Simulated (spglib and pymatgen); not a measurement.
Simulated powder pattern, Cu Kα, λ = 1.54184 Å (kinematic, ideal powder, no thermal factors, no anomalous dispersion; the 14 strongest lines at most, above 1 %, up to 2θ = 90°):

```tsv
2θ (°)	I/Imax (%)
27.47	27
30.95	57
32.88	100
35.89	29
49.46	7.2
52.95	12
55.05	50
56.29	13
65.63	16
67.48	7.1
68.58	7.5
81.62	8.3
82.65	14
84.36	14
```

Task: Which structure gives this pattern?
(A) LaGa2Ni3, P-62m (No. 189), a = b = 8.9066 Å, c = 4.1217 Å, α = β = 90.00°, γ = 120.00°
(B) Y4CdNi, F-43m (No. 216), a = b = c = 13.5432 Å, α = β = γ = 90.00°
(C) La4CdNi, F-43m (No. 216), a = b = c = 14.1545 Å, α = β = γ = 90.00°
(D) Pr4CdNi, F-43m (No. 216), a = b = c = 14.0098 Å, α = β = γ = 90.00°

Result: C, La4CdNi, F-43m (No. 216), a = b = c = 14.1545 Å, α = β = γ = 90.00°

Other candidates: Y4CdNi, DFT-relaxed, Materials Project mp-1207794; LaGa2Ni3, DFT-relaxed, Materials Project mp-1223449; Pr4CdNi, DFT-relaxed, Materials Project mp-1209942.

Structure: Materials Project mp-1211864, relaxed with DFT. Analysis: spglib and pymatgen, 0.01 Å.
